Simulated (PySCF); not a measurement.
FSi, SMILES F[Si] (connectivity only; charge and spin as stated), charge +1, multiplicity 1. Heavy atoms are numbered as in [Si:1][F:2].

Geometry: B3LYP-D3(BJ)/def2-TZVPD.

Level of theory: PBE/pcSseg-2 in PySCF.

GIAO shieldings, no solvent; atoms alike by connectivity are averaged. δ = σ(ref) − σ: ²⁹Si against TMS (σ = 324.1 ppm); ¹⁹F against CFCl3 (σ = 132.0 ppm), references at their B3LYP-D3(BJ)/def2-TZVP geometries, non-relativistic.

Computed chemical shifts:
| nucleus | atoms | count | δ (ppm) |
|---|---|---|---|
| ²⁹Si | Si1 | 1 | -107.5 |
| ¹⁹F | F2 | 1 | 118.7 |
